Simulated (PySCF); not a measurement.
Bonds broken one at a time in the series Al CH3-H. Gas-phase values, no solvent. Strings in code marks are SMILES.

Method: PBE-D3(BJ)/def2-TZVP // PBE0-D4/def2-TZVP (PySCF). 

```tsv
species	dipole moment (D)
radical fragment (`[CH3]`)	0.00
radical fragment (`[CH3][Al][CH3]`)	___
whole molecule (`[CH3][AlH][CH3]`)	0.71
radical fragment (`[CH3][AlH]`)	0.72
whole molecule (`[CH3][AlH2]`)	0.79
radical fragment (`[AlH2]`)	0.39
whole molecule (`[AlH3]`)	0.00
```

Q: Some entries are withheld; supply them.

A: 
- radical fragment (`[CH3][Al][CH3]`), dipole moment (D): 0.49
